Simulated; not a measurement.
**Optical spectrum of SiO2 (Stishovite) with electron-hole interaction**

Wanted: the optical gap of SiO2 (Stishovite), as against its quasiparticle gap.

Calculated with an electronic-structure code; G0W0 and the Bethe-Salpeter equation on PBE, plane waves, PAW.

## (1) Starting point

The structure is tetragonal, space group P4_2/mnm (No. 136). Conventional cell: a = 4.177 Å, b = 4.177 Å, c = 2.665 Å, α = 90.00°, β = 90.00°, γ = 90.00°. Nearest to Si lie 6 O at 1.76 to 1.81 Å. Nearest to O lie 3 Si at 1.76 to 1.81 Å. Farther neighbours and most contacts between anions are not listed.

The cell and positions come from the Crystallography Open Database and are kept as given unless a step says otherwise. The default PAW set here is soft_2. Its files were made with PBE.

## (2) The shift of the conduction bands

G0W0 replaces the xc potential by the self-energy, built once from these orbitals. Only a window of levels is corrected, while the sums run over the empty bands that the input names.

This step: G0W0 on PBE, plane waves, PAW.

Input file input.yaml:

```yaml
crystal:
  lattice:
    - [4.1773, 0.0, 0.0]
    - [0.0, 4.1773, 0.0]
    - [0.0, 0.0, 2.6652]
  atoms:
    - { symbol: Si, position: [0.0, 0.0, 0.0] }
    - { symbol: Si, position: [0.5, 0.5, 0.5] }
    - { symbol: O, position: [0.3059, 0.3059, 0.0] }
    - { symbol: O, position: [0.1941, 0.8059, 0.5] }
    - { symbol: O, position: [0.6941, 0.6941, 0.0] }
    - { symbol: O, position: [0.8059, 0.1941, 0.5] }
kpoints:
  mp_grid: { grid: [4, 4, 6] }
hamiltonian:
  xc: pbe
scf:
  occupations: { method: fixed }
gw:
  n_empty_bands: 368
  ecut_chi: 230.0
  qp_bands: [v2, c2]
  qp_kpoints: band_edges
  screening: { model: contour_deformation }
```

Started as:

```sh
$ dft run input.yaml --threads 3 --pin off --max-ram 92160MiB --backend cuda --events-out ev --progress --plain --runs-dir out --devices 1 --max-vram 13GiB
```

Numbers of over 12 decimals in the logs are rounded to 6 here.

Output:

```text
GPUs: using 1 of 1 available (devices: 1).
Engine: dft, x86_64-unknown-linux-gnu
Pseudopotentials: kind: paw
Pseudopotential: Si, paw, valence charge 4, recommended cutoff 420 eV (normal), Si.paw
Pseudopotential: O, paw, valence charge 6, recommended cutoff 420 eV (normal), O.paw
Functional definition: PBE
  parameter kappa = 0.804
  parameter beta = 0.066725
  exchange = pbe_x(kappa = kappa, mu = beta*pi^2/3)
  correlation = pbe_c(beta = beta)
device memory: the entry about to start is reckoned to put 0.6 GiB on a device that reports 55.5 GiB free (of which the cap on the GPU budget leaves the run 13.0 GiB)
GPU FFT provider: cuFFT
GPU libraries: cuBLAS 13.8.2, cuFFT 12.4.0, cuSOLVER 12.3.4
Crystal: 6 atoms, lattice volume = 46.507 Å³
Basis set: ecut = 420 eV, 913 PW (Γ)
Bands: 22, of which v1, the nominal top of the filled ones, is band 16 counted from 1 (15 counted from 0)
Symmetry: 16 space group operations
Space group: P42/mnm (ITA 136), of the structure as read, at distance tolerance 3.6e-5 Å
k-points: 24 of 96
Non-local potential: Si, projectors of the file, l = 0: 2, l = 1: 2, l = 2: 2
Non-local potential: O, projectors of the file, l = 0: 2, l = 1: 2, l = 2: 1
PAW form: soft (Blöchl's): semilocal exchange-correlation on the pseudo side does not see the compensation charge
PAW one-centre angular grid: Si, 110 points (default); XC on 64 Gauss nodes
PAW one-centre angular grid: O, 110 points (default); XC on 64 Gauss nodes
Initial density: superposition of atomic densities (neutral atoms: chi_scale 0, normalization atom), corrected by the library's trained network
Initial wavefunctions: pseudopotential atomic-orbital guess
[...]
gw.qp_kpoints: band_edges: 5 of 24 stored k-points solved, in 1 pass; an edge of the gap read off the rows below is read off those points alone
    valence top: of the k-points left out ik 5 came nearest to being solved in a further pass, in band 16 (counted from 1, as in the quasiparticle table): it holds the edge there only if its correction is more favourable than any solved in that band by at least 0.597 eV; those differ by 0.272 eV
    conduction bottom: of the k-points left out ik 12 came nearest to being solved in a further pass, in band 17 (counted from 1, as in the quasiparticle table): it holds the edge there only if its correction is more favourable than any solved in that band by at least 1.176 eV; those differ by 0.145 eV
    ik  band        ε_KS         Σx   Σc(E_QP)       V_xc       Z   E_QP_lin       E_QP  E_QP is
     0    15      9.7315   -27.7896     4.1853   -22.0646  0.8120     8.1781     8.1918  root
     0    16     10.6142   -28.2681     4.4592   -22.2747  0.8094     9.0661     9.0800  root
     0    17     16.2519   -13.8161    -4.5552   -19.8111  0.8441    17.7001    17.6918  root
     0    18     17.3547    -7.7363    -4.6723   -13.5785  0.8620    18.5302    18.5246  root
     1    15      9.4549   -27.5872     4.2449   -21.7615  0.8112     7.8592     7.8741  root
     1    16     10.2726   -27.9537     4.5040   -21.8615  0.8090     8.6689     8.6843  root
     1    17     17.3957   -14.1527    -4.6878   -20.4250  0.8386    18.9911    18.9802  root
     1    18     19.1473    -9.3134    -4.9429   -15.6869  0.8487    20.5877    20.5779  root
[...]
23    15      9.0545   -27.4394     4.6955   -21.0266  0.8055     7.3174     7.3372  root
    23    16      9.0545   -27.4394     4.6955   -21.0266  0.8055     7.3174     7.3372  root
    23    17     17.8307   -11.7729    -4.7650   -18.0596  0.8474    19.3624    19.3524  root
    23    18     17.8307   -11.7729    -4.7650   -18.0596  0.8474    19.3624    19.3524  root
[key lines of the parts left out:]
SCF converged after 6 iterations
Free energy (F): -3546.960825 eV
Fermi energy:    10.614220 eV
```

It took 19 s on 1 × NVIDIA H100 80GB HBM3 (shared by 6 runs) with 3 threads of AMD EPYC 7R13 (Zen 3), shared host; peak memory 1.7 GiB; 24 s of CPU time.

The column dr2 measures how far the density is from self-consistency, as an energy; F and HF (Harris–Foulkes) agree once it is small.

This step gave:

```
bands summed                                 : 384
RPA ε∞ on this mesh (eigenvalues)            : 3.218, 3.218, 3.383
plane waves in the screening matrix          : 351
q-points in the mesh                         : 96
G0W0 gap on the mesh                         : 8.612 eV
k of the valence top                         : 0, 0, 0
k of the conduction bottom                   : 0, 0, 0
starting gap on the mesh                     : 5.638 eV
Z at the valence top                         : 0.8094
Z at the conduction bottom                   : 0.8441
least direct G0W0 gap on the computed points : 8.612 eV
```

The gap on the mesh goes from 5.64 eV to 8.61 eV, a correction of +2.97 eV. Between the two edge states, bare exchange in place of the xc potential would open the gap by 11.99 eV, and correlation takes back 9.01 eV.

The least gap on the mesh changes by +2.974 eV; this is taken as a rigid shift (scissors) of the empty bands in the next step.

## (3) The Bethe-Salpeter equation

Optical absorption needs the electron-hole interaction, solved here in a basis of vertical transitions on the mesh. The screening is rebuilt for this mesh, statically, with 75 empty bands and 150 eV, which need not match the G0W0 run that gave the shift.

This step: Bethe-Salpeter equation with static RPA screening on PBE, plane waves, PAW.

input.yaml, the sections that differ from step 2:

```yaml
kpoints:
  mp_grid: { grid: [6, 6, 8] }
gw:
  n_empty_bands: 75
  ecut_chi: 150
  qp_bands: [v1, c1]
  qp_kpoints: []
  bse:
    transition_bands: [v6, c5]
    qp_source: scissors
    spin: both
    broadening: 0.15
    e_max: 15
    de: 0.1
    n_excitons: 12
    scissors: 2.974
# crystal, hamiltonian, scf: as in step 2
```

Output:

```text
GPUs: using 1 of 1 available (devices: 1).
[...]
GPU FFT provider: cuFFT
GPU libraries: cuBLAS 13.8.2, cuFFT 12.4.0, cuSOLVER 12.3.4
Crystal: 6 atoms, lattice volume = 46.507 Å³
Basis set: ecut = 420 eV, 913 PW (Γ)
Bands: 22, of which v1, the nominal top of the filled ones, is band 16 counted from 1 (15 counted from 0)
[... 1 set-up line left out ...]
[...]
k-points: 50 of 288
[...]
GPU buffer pool allocated for 16200 grid points (all kernels)
[...]
SCF iter   1: F=—  HF=-3546.960021 eV  |F-HF|=—  |Δ(HF+E_count)|=         —  Δρ=3.22e-3  dr2=1.72e-3  ethr=1.77e-3  ⟨swp⟩=4.2  Hψ=5207  notcnv=0  defer=199
[...]
SCF iter   6: F=-3546.960719 eV  HF=-3546.960719 eV  |F-HF|=1.51e-10  |Δ(HF+E_count)|=   1.70e-8  Δρ=7.72e-7  dr2=8.21e-11  ethr=2.87e-11  ⟨swp⟩=7.0  Hψ=5165  notcnv=0
SCF 1 converged in 6 iterations: F = -3546.960719 eV  dr2 = 8.21e-11
[...]
NSCF: frozen V_eff on 50 k-points, pencils in batches of 32, up to order 88
[...]
G₀W₀ screening: q 1/50
[... further progress lines ...]
BSE kernel: spin channel 1/2
BSE solve: spin channel 1/2
BSE kernel: spin channel 2/2
BSE solve: spin channel 2/2
SCF converged after 6 iterations
Free energy (F): -3546.960719 eV
[...]
Internal energy: -3546.960719 eV  (E = F + TS)
E sigma→0 (E₀):  -3546.960719 eV
Fermi energy:    10.614034 eV
[...]
--- Band table (eV; the first three rows and the last of 50) ---
  k-point 0: bands = [... 12 lower, 8.1105, 9.7313, 9.7313, 10.6140, 16.2518, 17.3546, 19.1611, 19.1611, ... 2 higher]
  k-point 1: bands = [... 12 lower, 7.3913, 9.5790, 9.5790, 10.4247, 16.9779, 18.4473, 20.0509, 20.0509, ... 2 higher]
  k-point 2: bands = [... 12 lower, 6.2115, 9.0993, 9.0993, 9.8224, 18.1333, 20.5074, 20.8544, 21.9269, ... 2 higher]
  k-point 49: bands = [... 12 lower, 8.8526, 8.8526, 9.0544, 9.0544, 17.8306, 17.8306, 21.6731, 21.6731, ... 2 higher]
--- G₀W₀: static screening alone, 288 q-points, 75 empty bands' worth ---
[...]
no quasiparticle row is asked (gw.qp_kpoints: []): no self-energy is formed
--- BSE, the full Hamiltonian: transition bands 11..21 (1-based), QP source scissors Δ = 2.9740 eV, η = 0.1500 eV ---
  direct gap over the transition bands E_g = 8.6118 eV
  independent-particle ε₂ (isotropic): the first peak in photon energy that reaches 0.5 of the largest value on the photon grid stands at 12.8000 eV
  singlet: D = 9222 transitions (at most N_k N_v N_c = 288·6·6), matrices of 85.08 MB by symmetry, their asymmetry as assembled 1.35e-7
    solver: dense (9222 poles)
    ε₂ (isotropic): the first peak in photon energy that reaches 0.5 of the largest value on the photon grid stands at 11.8000 eV
    lowest excitons Ω (binding E_g − Ω): Ω1 = 8.0794 eV (0.5324 eV) Ω2 = 8.6374 eV (-0.0256 eV) Ω3 = 8.7933 eV (-0.1815 eV)
  triplet (exchange-off; dark — its exciton energies are the physical product): D = 9222 transitions (at most N_k N_v N_c = 288·6·6), matrices of 85.08 MB by symmetry, their asymmetry as assembled 1.35e-7
    solver: dense (9222 poles)
[...]
```

Wall time 36 s (1 × NVIDIA H100 80GB HBM3 (shared by 6 runs) with 3 threads); peak memory 1.7 GiB.

Numbers from this step:

- RPA ε∞ on this mesh (eigenvalues): 3.215, 3.215, 3.377
- lowest singlet exciton: 8.079 eV
- binding of the lowest state below the direct gap: 0.5324 eV
- first strong exciton (over a fiftieth of the strongest listed): 8.793 eV
- direct gap of the transition levels: 8.612 eV
- transitions in the window: 9222
- lowest triplet exciton: 8.020 eV
- triplet binding: 0.5916 eV

The binding is 1.0 times the screened Coulomb term of one mesh cell (0.53 eV), so it is not shown settled.

The lowest singlet stands at 8.079 eV, 0.532 eV under the least direct gap on its mesh.

Singlet. Lines of the exciton spectrum (strongest = 100):

```tsv
position (eV)	lines merged	label	weight, relative
8.079	1	binding 0.532 eV	0.0
8.637	1	0.026 eV above the gap	0.0
8.793	2	0.182 eV above the gap	17
8.875	1	0.264 eV above the gap	0.0
8.961	2	0.350 eV above the gap	100
9.023	1	0.411 eV above the gap	0.0
9.043	1	0.431 eV above the gap	0.0
9.101	1	0.489 eV above the gap	0.0
9.274	1	0.663 eV above the gap	0.0
9.275	1	0.663 eV above the gap	13
```

Labels count from the least direct gap. A state built on deeper or higher bands can be bound though it lies near or above that gap.

The ε₂ has structure finer than the step of the table below, so its rows give means over 0.5 eV, whole bins alone (the curve runs from 0 to 15 eV). Peaks (eV: height): BSE xx=yy 9.80: 1.93, 11.10: 2.59, 13.30: 4.60, 13.90: 4.18; BSE zz 10.50: 3.97, 11.80: 5.29, 13.20: 7.55, 13.70: 6.39; no interaction, no local fields xx=yy 12.80: 2.70; no interaction, no local fields zz 14.80: 5.70.

Lorentzian half-width 0.15 eV; transition window only. Limits: finite bands, cutoff and mesh; exciton not shown settled in the k mesh. Table of ε₂ by photon energy; means over each step:

```tsv
photon energy (eV)	BSE xx=yy	BSE zz	no interaction, no local fields xx=yy	no interaction, no local fields zz
0.5	0.00106	0.00102	6.7e-4	6.6e-4
1.0	0.00214	0.00205	0.00136	0.00134
1.5	0.00327	0.00313	0.00207	0.00203
2.0	0.00449	0.00427	0.00281	0.00275
2.5	0.00581	0.00550	0.00360	0.00352
3.0	0.00730	0.00686	0.00445	0.00434
3.5	0.00900	0.00837	0.00540	0.00524
4.0	0.0110	0.0101	0.00645	0.00623
4.5	0.0134	0.0121	0.00765	0.00733
5.0	0.0164	0.0145	0.00904	0.00859
5.5	0.0202	0.0174	0.0107	0.0100
6.0	0.0254	0.0210	0.0127	0.0117
6.5	0.0327	0.0256	0.0152	0.0138
7.0	0.0440	0.0316	0.0184	0.0162
7.5	0.0642	0.0400	0.0227	0.0193
8.0	0.112	0.0521	0.0292	0.0232
8.5	0.366	0.0714	0.0407	0.0284
9.0	1.32	0.107	0.0774	0.0358
9.5	1.63	0.201	0.229	0.0478
10.0	1.54	0.585	0.370	0.0730
10.5	1.60	2.67	0.616	0.120
11.0	2.30	1.98	0.836	0.444
11.5	2.19	2.89	0.869	0.839
12.0	2.35	4.10	1.19	0.686
12.5	2.33	3.99	2.01	1.70
13.0	3.49	5.56	2.36	2.25
13.5	3.88	5.96	2.04	2.53
14.0	4.00	4.46	2.23	3.06
14.5	3.30	3.27	2.81	4.22
```

## (4) What came out

```
direct gap of the transition levels                            : 8.612 eV
lowest singlet exciton                                         : 8.079 eV (not shown settled in the k mesh)
binding of the lowest state below the direct gap               : 0.532 eV (not shown settled in the k mesh)
first strong exciton (over a fiftieth of the strongest listed) : 8.793 eV (not shown settled in the k mesh)
lowest triplet exciton                                         : 8.020 eV (not shown settled in the k mesh)
BSE settings                                                   : 6×6×8 mesh, bands v6 to c5, scissors 2.974 eV, screening to 150 eV, broadening 0.15 eV
known limits                                                   : not at the basis limit; coarse k mesh
```

The lowest singlet lies at 8.079 eV, 0.532 eV below the direct gap of 8.612 eV; it is dark (under 2 % of the strongest listed), and the first strong state is at 8.793 eV, above the gap. The lowest triplet lies 59 meV below the lowest singlet, which need not be its partner. Without the electron-hole interaction ε₂ is still high at the end of the range, so no peak is compared; the share of the area under ε₂ that lies below the direct gap goes from 1 % (broadening alone) to 1 %. One cell of this mesh carries a screened Coulomb term of about 0.53 eV (Madelung constant of a cube times e² over ε∞ and the supercell's size, a rough estimate for this lattice), and the binding is 1.0 times that, so much of it may be the mesh's own, and it is not shown settled. A rigid shift treats all transitions alike. In the G0W0 table the openings from the upper filled bands to the empty bands at the same k run from +2.70 to +3.30 eV (median +3.12), where the shift is +2.97 eV, so peaks stand off by such differences. Screening is static and electronic alone, with no phonons, and the spectrum holds only transitions inside the band window. The 4×4×6 mesh is coarse for this cell (its supercell is 16 Å along the shortest edge). The RPA ε∞ on it, from the PBE start, is 3.22 and 3.38; such meshes misread the long-range screening, most where the gap is narrow.

[Paths, hosts, dates, memory and timing lines, banners, echoed tables and standing remarks are left out of the program output.]

[Logs are printed without paths, hosts, clocks, repeated set-up lines and the standing remarks that a program may print on its own settings, such as how far it seeks lower states.]

[Runs of the session that timed out or met a known fault of the program may be left out.]

[Cells called generated may have been cut or substituted from an entry of the Crystallography Open Database or the Materials Project.]

[Hosts, paths, dates, database ids (printed as entryN), source tags and the programs' standing remarks are cut or masked in the printed files.]
